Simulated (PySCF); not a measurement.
PySCF input for trifluoroiodomethane cation (CF₃I), SMILES FC(F)(F)I (connectivity only; charge and spin as stated), charge +1, multiplicity 2, IEF-PCM-M06-2X/def2-SVP. Geometry: B3LYP-D3(BJ)/def2-SVP. A frequency run showed that this geometry is not a minimum. The multiplicity is an assumed one; other spin states were not compared. The def2 effective core potentials stand for the cores of I; spin–orbit coupling is left out.

```python
import numpy as np
from pyscf import gto, scf, dft
from pyscf.solvent import pcm

mol = gto.M(
    atom='''
    F    -1.70561340   -0.62846881   -1.08159349
    C    -1.41369544    0.00022458    0.00000000
    F    -1.70561340   -0.62846881    1.08159349
    F    -1.74546936    1.23879307    0.00000000
    I     1.03570638    0.00305573    0.00000000
    ''',
    basis='def2-SVP',
    ecp={'I': 'def2-svp'},
    charge=1,
    spin=1,
    max_memory=1600,
    verbose=3,
)
mf = dft.UKS(mol, xc='m06-2x').density_fit(auxbasis='def2-universal-jkfit')
mf.grids.level = 4
mf.conv_tol = 1e-9
mf.max_cycle = 100
mf.kernel()
fine, coarse = mf.grids, dft.Grids(mol).set(level=1).build(with_non0tab=True)
for _ in range(3):  # follow internal instabilities
    mf.grids = coarse
    mo, _, stable, _ = mf.stability(return_status=True, nroots=4)
    mf.grids = fine
    if stable:
        break
    mf.kernel(mf.make_rdm1(mo, mf.mo_occ))
res = {}
for name, eps in {'water': 78.355, 'tetrahydrofuran': 7.4257, 'benzene': 2.2706}.items():
    s = mf.PCM()
    s.with_solvent.method, s.with_solvent.eps, s.with_solvent.lebedev_order = 'IEF-PCM', eps, 29
    s.kernel(mf.make_rdm1())
    res[name] = (s.e_tot, eps, s.dip_moment(), s.mo_energy, s.converged)
    print(f'{name}: electrostatic solvation free energy {(s.e_tot - mf.e_tot) * 627.509474:.3f} kcal/mol')
```

It prints:

```

WARN: HOMO -0.824482026983951 >= LUMO -0.82448202698394


WARN: HOMO -0.525915460114414 >= LUMO -0.525709521252287

converged SCF energy = -634.495146900391  <S^2> = 0.759553  2S+1 = 2.0095303
<class 'pyscf.df.df_jk.DFUKS'> wavefunction is stable in the internal stability analysis

WARN: PCM is an experimental feature. It is still in testing.
Features and APIs may be changed in the future.

converged SCF energy = -634.593109745646  <S^2> = 0.76100718  2S+1 = 2.0109771

WARN: System has nonzero charge 1; the dipole moment is origin-dependent.
Location of origin: [0. 0. 0.]

Dipole moment(X, Y, Z, Debye):  0.94152,  0.03415, -0.00000
water: electrostatic solvation free energy -61.473 kcal/mol

WARN: PCM is an experimental feature. It is still in testing.
Features and APIs may be changed in the future.

converged SCF energy = -634.580580854528  <S^2> = 0.76073832  2S+1 = 2.0107096

WARN: System has nonzero charge 1; the dipole moment is origin-dependent.
Location of origin: [0. 0. 0.]

Dipole moment(X, Y, Z, Debye):  0.87037,  0.03372, -0.00000
tetrahydrofuran: electrostatic solvation free energy -53.611 kcal/mol

WARN: PCM is an experimental feature. It is still in testing.
Features and APIs may be changed in the future.

converged SCF energy = -634.549827879248  <S^2> = 0.76020354  2S+1 = 2.0101776

WARN: System has nonzero charge 1; the dipole moment is origin-dependent.
Location of origin: [0. 0. 0.]

Dipole moment(X, Y, Z, Debye):  0.71370,  0.03268, -0.00000
benzene: electrostatic solvation free energy -34.313 kcal/mol
```

Self-consistency was reached.
